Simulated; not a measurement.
## Ta2NOF MXene monolayer in a perpendicular field

Wanted: the out-of-plane response of the Ta2NOF MXene monolayer. A positive field points along +c.

Program: an electronic-structure code. Level of theory: plane-wave DFT, PBE-D3(BJ), built-in PAW. Results are calculated unless marked as measured.

**1. Set-up**

The cell holds 5 atoms: 1 F, 2 Ta, 1 N and 1 O. Its edges and angles: a = 3.155 Å, b = 3.155 Å, c = 40.551 Å, α = 90.0°, β = 90.0°, γ = 120.0°. Vacuum lies along c.

**2. Relaxing the slab**

The starting cell is a guess, so the in-plane lattice and the atoms are relaxed first, with the slab cut off from its images along the normal.

input.yaml reads:

```yaml
crystal:
  lattice:
    - [3.15458, 0.0, 0.0]
    - [-1.57729, 2.7319464183, 0.0]
    - [0.0, 0.0, 40.5509642317]
  atoms:
    - { symbol: F, position: [0.3333333333, 0.6666666667, 0.4414198365] }
    - { symbol: Ta, position: [0.6666666667, 0.3333333333, 0.4671999046] }
    - { symbol: "N", position: [0.0, 0.0, 0.4978949386] }
    - { symbol: Ta, position: [0.3333333333, 0.6666666667, 0.5285899725] }
    - { symbol: O, position: [0.6666666667, 0.3333333333, 0.5585801635] }
  periodic: [true, true, false]
kpoints:
  mp_grid: { grid: [12, 12, 1] }
hamiltonian:
  xc: pbe
  dispersion: d3bj
scf:
  occupations: { method: fermi_dirac, width: 0.05 }
  convergence: { dr2_threshold: 1.0e-09 }
relax:
  f_tol: 0.004
  max_steps: 90
  cell: {}
output:
  write_potential: true
  write_density: true
  volumetric_format: npy
```

Run with:

```sh
> dft run input.yaml --threads 2 --pin off --max-ram 3072MiB --backend cpu --events-out ev --progress --plain --runs-dir out
```

Numbers of over 12 decimals in the logs are rounded to 6 here.

The program printed:

```text
Warning: relax.cell: scf.convergence.dr2_threshold = 1e-9 eV is looser than the 2.29788973243e-10 eV advised for a relaxation that steers and ends on the stress (1e-10 eV for each atom of the cell: 5, times the square of relax.cell.stress_2d_tol = 0.05 N/m over 14.8 Å (the atoms' height at the walk's start and 5 Å past either face), 3.390e-2 GPa, over a crystal's default 0.05). What an SCF threshold leaves in a stress goes as its square root, and in the free energy as the threshold itself, and one threshold admits the most on a small cell: [figures from the program's tests cut] Set scf.convergence.dr2_threshold to 2.29788973243e-10 eV or tighter. [rest of the remark cut]
Engine: dft, aarch64-unknown-linux-gnu
Pseudopotentials: kind: paw
Pseudopotential: F, paw, valence charge 7, recommended cutoff 420 eV (normal), F.paw
Pseudopotential: Ta, paw, valence charge 13, recommended cutoff 420 eV (normal), Ta.paw
Pseudopotential: N, paw, valence charge 5, recommended cutoff 420 eV (normal), N.paw
Pseudopotential: O, paw, valence charge 6, recommended cutoff 420 eV (normal), O.paw
Functional definition: PBE
  parameter kappa = 0.804
  parameter beta = 0.066725
  exchange = pbe_x(kappa = kappa, mu = beta*pi^2/3)
  correlation = pbe_c(beta = beta)
Crystal: 5 atoms, lattice volume = 349.474 Å³
Basis set: ecut = 420 eV, 6771 PW (Γ), exchange–correlation on 48×48×576 points (8 copies of the dense FFT grid, shifted against one another)
Bands: 27, of which v1, the nominal top of the filled ones, is band 22 counted from 1 (21 counted from 0)
Symmetry: 6 space group operations
Space group: P3m1 (ITA 156), of the structure as read, at distance tolerance 7.0e-5 Å
k-points: 19 of 144 (time reversal used)
Non-local potential: F, projectors of the file, l = 0: 2, l = 1: 2, l = 2: 1
Non-local potential: Ta, projectors of the file, l = 0: 3, l = 1: 2, l = 2: 2, l = 3: 1
Non-local potential: N, projectors of the file, l = 0: 2, l = 1: 2, l = 2: 1
Non-local potential: O, projectors of the file, l = 0: 2, l = 1: 2, l = 2: 1
PAW form: soft (Blöchl's): semilocal exchange-correlation on the pseudo side does not see the compensation charge
PAW one-centre angular grid: F, 110 points (default); XC on 64 Gauss nodes
PAW one-centre angular grid: Ta, 590 points (default); XC on 64 Gauss nodes
PAW one-centre angular grid: N, 110 points (default); XC on 64 Gauss nodes
PAW one-centre angular grid: O, 110 points (default); XC on 64 Gauss nodes
Initial density: superposition of atomic densities (neutral atoms: chi_scale 0, normalization atom), corrected by the library's trained network
Initial wavefunctions: pseudopotential atomic-orbital guess
Functional: x = pbe(κ = 0.804, μ = 0.219515), c = pbe(β = 0.066725)
SCF iter   1: F=—  HF=-21627.228914 eV  |F-HF|=—  |Δ(HF+E_count)|=         —  Δρ=5.31e-3  dr2=7.14e-1  ethr=1.77e-3  ⟨swp⟩=13.3  Hψ=4066  notcnv=0
preconditioner: auto → LDOS  [metal: Δε(μ)=0.105 eV  Ē_g=9.655 eV  σ=0.050 eV  W_gap=0.47  n_scr=24 (ndim 8)  ℏωp=10.1 eV  f_vac=0.810  D(μ)=2.50/eV (n_scr^D=14)  β→1.0]
SCF iter   2: F=—  HF=-21627.200236 eV  |F-HF|=—  |Δ(HF+E_count)|=   2.87e-2  Δρ=3.61e-3  dr2=2.42e-1  ethr=1.62e-3  ⟨swp⟩=3.4  Hψ=884  notcnv=0
SCF iter   3: F=—  HF=-21627.190027 eV  |F-HF|=—  |Δ(HF+E_count)|=   1.02e-2  Δρ=5.14e-4  dr2=1.79e-3  ethr=5.50e-4  ⟨swp⟩=2.5  Hψ=709  notcnv=0
SCF iter   4: F=—  HF=-21627.192131 eV  |F-HF|=—  |Δ(HF+E_count)|=   2.10e-3  Δρ=6.33e-4  dr2=2.15e-3  ethr=4.07e-6  ⟨swp⟩=4.0  Hψ=1513  notcnv=0
SCF iter   5: F=—  HF=-21627.191846 eV  |F-HF|=—  |Δ(HF+E_count)|=   2.84e-4  Δρ=1.85e-4  dr2=2.14e-4  ethr=4.07e-6  ⟨swp⟩=3.1  Hψ=962  notcnv=0
SCF iter   6: F=—  HF=-21627.191838 eV  |F-HF|=—  |Δ(HF+E_count)|=   8.70e-6  Δρ=1.01e-4  dr2=8.10e-5  ethr=4.85e-7  ⟨swp⟩=3.5  Hψ=1139  notcnv=0
SCF iter   7: F=—  HF=-21627.191797 eV  |F-HF|=—  |Δ(HF+E_count)|=   4.03e-5  Δρ=6.31e-5  dr2=1.87e-5  ethr=1.84e-7  ⟨swp⟩=3.5  Hψ=1099  notcnv=0
SCF iter   8: F=—  HF=-21627.191803 eV  |F-HF|=—  |Δ(HF+E_count)|=   5.41e-6  Δρ=3.68e-5  dr2=5.60e-6  ethr=4.26e-8  ⟨swp⟩=3.3  Hψ=1088  notcnv=0
SCF iter   9: F=—  HF=-21627.191796 eV  |F-HF|=—  |Δ(HF+E_count)|=   6.39e-6  Δρ=1.58e-5  dr2=1.19e-6  ethr=1.27e-8  ⟨swp⟩=3.1  Hψ=838  notcnv=0
SCF iter  10: F=—  HF=-21627.191795 eV  |F-HF|=—  |Δ(HF+E_count)|=   1.97e-6  Δρ=3.67e-6  dr2=1.04e-7  ethr=2.70e-9  ⟨swp⟩=3.0  Hψ=894  notcnv=0
SCF iter  11: F=—  HF=-21627.191795 eV  |F-HF|=—  |Δ(HF+E_count)|=   3.97e-8  Δρ=7.91e-7  dr2=6.85e-9  ethr=2.37e-10  ⟨swp⟩=3.3  Hψ=1077  notcnv=0
SCF iter  12: F=-21627.191795 eV  HF=-21627.191795 eV  |F-HF|=1.92e-9  |Δ(HF+E_count)|=   1.04e-8  Δρ=2.55e-7  dr2=2.10e-10  ethr=2.27e-12  ⟨swp⟩=12.2  Hψ=5397  notcnv=0
SCF 1 converged in 12 iterations: F = -21627.191795 eV  dr2 = 2.10e-10
  greatest PAW one-centre occupation: 0.999 electrons in one spin orbital (limit 2), on the Ta atom at site 3 (counted from 0), in its partial waves of l = 0
relax step   1: F+E_penalty+E_count = -21627.19179456 eV  Δ(F+E_penalty+E_count) = +0.000e0 eV  max|allowed force component| = 6.688e0 eV/Å  Δτ_max = 0.0000 Å  P = -0.692 N/m  Ω = 349.474 Å³  fix = [c, alpha, beta]  reactions: c -0.000 N/m  (12 SCF iters, accepted)
Crystal: 5 atoms, lattice volume = 348.791 Å³
Basis set: ecut = 420 eV, 6747 PW (Γ), exchange–correlation on 48×48×576 points (8 copies of the dense FFT grid, shifted against one another)
Initial density: handed on by an earlier stage of this run
Initial wavefunctions: those handed on with the density
iter 1 solved again at ethr=1.06e-3 eV; its pass at ethr=3.10e-3 eV (dr2=4.64e-1 eV) is discarded
SCF iter   1: F=—  HF=-21628.536369 eV  |F-HF|=—  |Δ(HF+E_count)|=         —  Δρ=9.68e-3  dr2=4.63e-1  ethr=1.06e-3  ⟨swp⟩=1.9  Hψ=4578  notcnv=0
preconditioner: auto → LDOS  [metal: Δε(μ)=0.146 eV  Ē_g=9.990 eV  σ=0.050 eV  W_gap=0.48  n_scr=24 (ndim 8)  ℏωp=10.1 eV  f_vac=0.817  D(μ)=1.14/eV (n_scr^D=8)  β→1.0]
SCF iter   2: F=—  HF=-21628.510040 eV  |F-HF|=—  |Δ(HF+E_count)|=   2.63e-2  Δρ=5.13e-3  dr2=1.96e-1  ethr=1.05e-3  ⟨swp⟩=4.8  Hψ=1301  notcnv=0
SCF iter   3: F=—  HF=-21628.465119 eV  |F-HF|=—  |Δ(HF+E_count)|=   4.49e-2  Δρ=1.20e-3  dr2=1.21e-2  ethr=4.45e-4  ⟨swp⟩=4.5  Hψ=1348  notcnv=0  defer=2
SCF iter   4: F=—  HF=-21628.463837 eV  |F-HF|=—  |Δ(HF+E_count)|=   1.28e-3  Δρ=6.65e-4  dr2=5.44e-3  ethr=2.74e-5  ⟨swp⟩=3.6  Hψ=1241  notcnv=0  defer=1
SCF iter   5: F=—  HF=-21628.463658 eV  |F-HF|=—  |Δ(HF+E_count)|=   1.79e-4  Δρ=2.12e-4  dr2=1.62e-4  ethr=1.24e-5  ⟨swp⟩=2.7  Hψ=732  notcnv=0  defer=1
[...]
SCF iter   6: F=—  HF=-21628.579508 eV  |F-HF|=—  |Δ(HF+E_count)|=   2.88e-5  Δρ=6.42e-5  dr2=1.42e-5  ethr=2.63e-7  ⟨swp⟩=3.8  Hψ=1238  notcnv=0  defer=1
SCF iter   7: F=—  HF=-21628.579516 eV  |F-HF|=—  |Δ(HF+E_count)|=   7.69e-6  Δρ=1.41e-5  dr2=6.50e-7  ethr=3.23e-8  ⟨swp⟩=3.3  Hψ=1135  notcnv=0  defer=1
SCF iter   8: F=—  HF=-21628.579512 eV  |F-HF|=—  |Δ(HF+E_count)|=   3.42e-6  Δρ=4.10e-6  dr2=3.82e-8  ethr=1.48e-9  ⟨swp⟩=3.7  Hψ=1220  notcnv=0  defer=1
SCF iter   9: F=—  HF=-21628.579513 eV  |F-HF|=—  |Δ(HF+E_count)|=   3.85e-7  Δρ=1.18e-6  dr2=4.08e-9  ethr=8.69e-11  ⟨swp⟩=3.7  Hψ=1279  notcnv=0  defer=1
SCF iter  10: F=-21628.579513 eV  HF=-21628.579513 eV  |F-HF|=1.91e-8  |Δ(HF+E_count)|=   1.42e-7  Δρ=3.01e-7  dr2=6.28e-10  ethr=2.27e-12  ⟨swp⟩=15.4  Hψ=5007  notcnv=0
SCF 3 converged in 10 iterations: F = -21628.579513 eV  dr2 = 6.28e-10
relax step   3: F+E_penalty+E_count = -21628.57951277 eV  Δ(F+E_penalty+E_count) = -1.158e-1 eV  max|allowed force component| = 4.900e-1 eV/Å  Δτ_max = 0.0978 Å  P = +1.808 N/m  Ω = 344.674 Å³  energy of the carried Pulay correction = +3.079e-3 eV  fix = [c, alpha, beta]  reactions: c +0.000 N/m  (10 SCF iters, accepted)
[...]
relax step   4: F+E_penalty+E_count = -21628.58534533 eV  Δ(F+E_penalty+E_count) = -5.833e-3 eV  max|allowed force component| = 1.649e-1 eV/Å  Δτ_max = 0.0149 Å  P = -0.309 N/m  Ω = 347.239 Å³  energy of the carried Pulay correction = +1.428e-3 eV  fix = [c, alpha, beta]  reactions: c -0.000 N/m  (8 SCF iters, accepted)
[...]
relax step   5: F+E_penalty+E_count = -21628.58610433 eV  Δ(F+E_penalty+E_count) = -7.590e-4 eV  max|allowed force component| = 6.668e-2 eV/Å  Δτ_max = 0.0070 Å  P = -0.079 N/m  Ω = 347.355 Å³  energy of the carried Pulay correction = +1.354e-3 eV  fix = [c, alpha, beta]  reactions: c -0.000 N/m  (8 SCF iters, accepted)
[...]
relax step   6: F+E_penalty+E_count = -21628.58629321 eV  Δ(F+E_penalty+E_count) = -1.889e-4 eV  max|allowed force component| = 3.248e-2 eV/Å  Δτ_max = 0.0020 Å  P = -0.001 N/m  Ω = 347.269 Å³  energy of the carried Pulay correction = +1.409e-3 eV  fix = [c, alpha, beta]  reactions: c -0.000 N/m  (6 SCF iters, accepted)
[...]
relax step   7: F+E_penalty+E_count = -21628.58633439 eV  Δ(F+E_penalty+E_count) = -4.118e-5 eV  max|allowed force component| = 1.545e-3 eV/Å  Δτ_max = 0.0022 Å  P = +0.008 N/m  Ω = 347.280 Å³  energy of the carried Pulay correction = +1.402e-3 eV  fix = [c, alpha, beta]  reactions: c +0.000 N/m  (7 SCF iters, accepted)
Initial wavefunctions: pseudopotential atomic-orbital guess (no wavefunctions were taken with the density)
iter 1 solved again at ethr=1.84e-7 eV; its pass at ethr=3.10e-3 eV (dr2=8.09e-5 eV) is discarded
SCF iter   1: F=—  HF=-21628.584866 eV  |F-HF|=—  |Δ(HF+E_count)|=         —  Δρ=2.58e-5  dr2=3.57e-7  ethr=1.84e-7  ⟨swp⟩=7.6  Hψ=6912  notcnv=0
preconditioner: auto → LDOS  [metal: Δε(μ)=0.123 eV  Ē_g=9.916 eV  σ=0.050 eV  W_gap=0.43  n_scr=24 (ndim 8)  ℏωp=10.2 eV  f_vac=0.814  D(μ)=1.34/eV (n_scr^D=10)  β→1.0]
SCF iter   2: F=—  HF=-21628.584840 eV  |F-HF|=—  |Δ(HF+E_count)|=   2.55e-5  Δρ=1.47e-5  dr2=5.92e-7  ethr=8.12e-10  ⟨swp⟩=4.7  Hψ=1645  notcnv=0
SCF iter   3: F=—  HF=-21628.584840 eV  |F-HF|=—  |Δ(HF+E_count)|=   5.77e-9  Δρ=7.24e-6  dr2=3.08e-7  ethr=8.12e-10  ⟨swp⟩=4.2  Hψ=1047  notcnv=0
SCF iter   4: F=—  HF=-21628.584840 eV  |F-HF|=—  |Δ(HF+E_count)|=   4.54e-8  Δρ=2.23e-6  dr2=1.31e-8  ethr=7.00e-10  ⟨swp⟩=2.4  Hψ=766  notcnv=0
SCF iter   5: F=-21628.584840 eV  HF=-21628.584840 eV  |F-HF|=2.17e-8  |Δ(HF+E_count)|=   5.22e-8  Δρ=5.23e-7  dr2=6.75e-10  ethr=2.27e-12  ⟨swp⟩=18.1  Hψ=6192  notcnv=0
SCF 8 converged in 5 iterations: F = -21628.584840 eV  dr2 = 6.75e-10
relax step   8: F+E_penalty+E_count = -21628.58484048 eV  Δ(F+E_penalty+E_count) = +1.494e-3 eV  max|allowed force component| = 1.593e-3 eV/Å  Δτ_max = 0.0000 Å  P = -0.020 N/m  Ω = 347.280 Å³  fix = [c, alpha, beta]  reactions: c -0.000 N/m  stress off target by 2.02e-2 N/m on what of the cell is left free  SCF on the basis re-selected at this cell (its energy is not comparable with the rows above)  (5 SCF iters)
basis re-selected at this cell: Δ(F+E_penalty+E_count) = +1.494e-3 eV, ΔP = -0.029 N/m vs the last step (what re-selecting the basis moved, of the pressure what is left beyond the Pulay correction that the steps carried, after the strain that the cell walked since its last selection, with what the two solves' SCF thresholds leave and, on support functions, any second-order correction that the steps lacked; it is no m [...]
WARN: The output density's exchange-correlation potential varies sharply where the density is thin. Do not read a vacuum level from v_tot or v_xc, or from such a field of the output density. On a cell that repeats whose density bears no net charge and no dipole along the vacuum's axis use v_es (v_loc + v_h of the components); under efield.dipole_correction with no amplitude use v_es + v_field, which holds any externa [...]
SCF converged after 5 iterations
Free energy (F): -21628.584840 eV
Harris-Foulkes:  -21628.584840 eV  (|F-HF|=2.17e-8)
Internal energy: -21628.574538 eV  (E = F + TS)
E sigma→0 (E₀):  -21628.579689 eV
Entropy (-TS):   -0.010303 eV (-2.061 meV/atom)
Fermi energy:    -4.508906 eV
--- Per-component energies (eV) ---
  E_band       = -1166.497617
  E_kinetic    = 1251.017222
  E_local      = -171174.931750  (includes V_loc(G=0)·N_el)
  E_nonlocal   = 196.584648
  E_hartree    = 84795.899943
  E_xc         = -652.170421
  E_vxc        = -683.094346  (∫ρ·V_xc dr)
  E_paw        = -17279.874731  (= ΣΔE_a)
  E_vpaw       = -347.880146  (= ΣTr[D̂ρ^β])
  E_aug_tail   = 0.004963  (compensation charges beyond the density's cutoff)
  E_ewald      = 81236.021835
  E_disp       = -1.126249  (pairwise vdW)
  E_smearing   = -0.010303  (= −TS)
  E_closure    = -0.000000  (closes the sum)
  Σ components = -21628.584840   (vs F -21628.584840, Δ=0.00e0)
--- Forces (eV/Å), atoms counted from 1 ---
  atom   1  F      0.00000000     0.00000000    -0.00159275
  atom   2  Ta     0.00000000     0.00000000     0.00140039
  atom   3  N     -0.00000000    -0.00000000     0.00020454
  atom   4  Ta     0.00000000     0.00000000    -0.00130140
  atom   5  O      0.00000000     0.00000000     0.00129141
  max |Σ_I F_I| component: 2.18e-6 eV/Å
--- 2D stress c σ (N/m, compression-positive) ---
       -0.020181       0.000000      -0.000000
        0.000000      -0.020181      -0.000000
       -0.000000      -0.000000      -0.000000
  P = ½ c Tr σ = -0.0202 N/m
--- Band table (eV; the first three rows and the last of 19) ---
  k-point 0: bands = [... 18 lower, -9.5008, -9.4649, -6.0426, -6.0426, -5.0443, -3.5395, -3.3798, -2.9594, ... 1 higher]
  k-point 1: bands = [... 18 lower, -9.5716, -9.2460, -6.2221, -5.8946, -4.9876, -3.4859, -3.3183, -2.8077, ... 1 higher]
  k-point 2: bands = [... 18 lower, -9.7107, -9.1378, -6.5987, -5.4644, -5.0041, -3.4137, -2.9222, -2.5052, ... 1 higher]
  k-point 18: bands = [... 18 lower, -9.7414, -9.5455, -5.5388, -5.2255, -4.7942, -2.6334, -2.4009, -1.5896, ... 1 higher]
  the weakly bound empty levels are not read free of the cell's end (no_gap_told)
--- Relaxed structure (7 steps of the walk, 7 accepted, 1 SCFs on fresh bases) ---
  F+E_penalty+E_count = -21628.58484048 eV   max|allowed force component| = 1.593e-3 eV/Å   (the final SCF, on the basis selected at the relaxed cell)
  cell:  # Å, volume = 347.2804 Å³
    - [3.144664, 0, 0]
    - [-1.572332, 2.723359, 0]
    - [0, 0, 40.5509642317]
  atoms:
    - { symbol: F, position: [0.333333, 0.666667, 0.437824] }
    - { symbol: Ta, position: [0.666667, 0.333333, 0.473093] }
    - { symbol: N, position: [1.0382785349865397e-18, 0, 0.498986] }
    - { symbol: Ta, position: [0.333333, 0.666667, 0.528865] }
    - { symbol: O, position: [0.666667, 0.333333, 0.554918] }
```

The job ended after 86 s (2 threads of Arm Neoverse V1, shared host; peak memory 0.62 GiB).

The steps of the relaxation:

| step | energy less that of the first step (eV) | largest force component (eV/Å) | volume (Å³) |
| --- | --- | --- | --- |
| 1 | 0.0000 | 6.6881 | 349.47 |
| 2 | -1.2719 | 1.7725 | 348.79 |
| 3 | -1.3877 | 0.4900 | 344.67 |
| 4 | -1.3936 | 0.1649 | 347.24 |
| 5 | -1.3943 | 0.0667 | 347.36 |
| 6 | -1.3945 | 0.0325 | 347.27 |
| 7 | -1.3945 | 0.0015 | 347.28 |
| 8* | -1.3930 | 0.0016 | 347.28 |

Relaxation steps marked * repeat the geometry before them on a plane-wave basis chosen anew for their cell, so energy and pressure can jump there.

The run keeps the 6 symmetry operations that it works with, so distortions that break them were not tested.

| cell as run | before | after | change |
| --- | --- | --- | --- |
| a (Å) | 3.155 | 3.145 | -0.3 % |
| b (Å) | 3.155 | 3.145 | -0.3 % |

The atoms that moved most (Å, along periodic axes as changes of fractional coordinates times the final cell, across vacuum about the mean position):

| atom | dx | dy | dz | length |
| --- | --- | --- | --- | --- |
| Ta2 | 0.000 | 0.000 | 0.239 | 0.239 |
| O5 | 0.000 | 0.000 | -0.149 | 0.149 |
| F1 | 0.000 | 0.000 | -0.146 | 0.146 |
| N3 | 0.000 | 0.000 | 0.044 | 0.044 |
| Ta4 | 0.000 | 0.000 | 0.011 | 0.011 |

The relaxed structure:

```cif
data_structure
_symmetry_space_group_name_H-M 'P 1'
_symmetry_Int_Tables_number 1
_cell_length_a 3.1447
_cell_length_b 3.1447
_cell_length_c 40.5510
_cell_angle_alpha 90.000
_cell_angle_beta 90.000
_cell_angle_gamma 120.000
_cell_volume 347.28
loop_
_atom_site_label
_atom_site_type_symbol
_atom_site_fract_x
_atom_site_fract_y
_atom_site_fract_z
_atom_site_occupancy
F1 F 0.33333 0.66667 0.43782 1
Ta2 Ta 0.66667 0.33333 0.47309 1
N3 N 0.00000 0.00000 0.49899 1
Ta4 Ta 0.33333 0.66667 0.52886 1
O5 O 0.66667 0.33333 0.55492 1
```

This step gave:

- energy at zero smearing: -21628.5797 eV

The lattice constant a goes from 3.155 to 3.145 Å.

[end of part 1 of 2]

[Logs are printed without paths, hosts, clocks, repeated set-up lines and the standing remarks that a program may print on its own settings, such as how far it seeks lower states.]

[Hosts, paths, dates, database ids (printed as entryN), source tags and the programs' standing remarks are cut or masked in the printed files.]

[Maps of the electrostatic potential energy from the program leave out the sawtooth potential of an applied field or a dipole correction, so their vacuum need not be flat; planar profiles and work functions include it.]
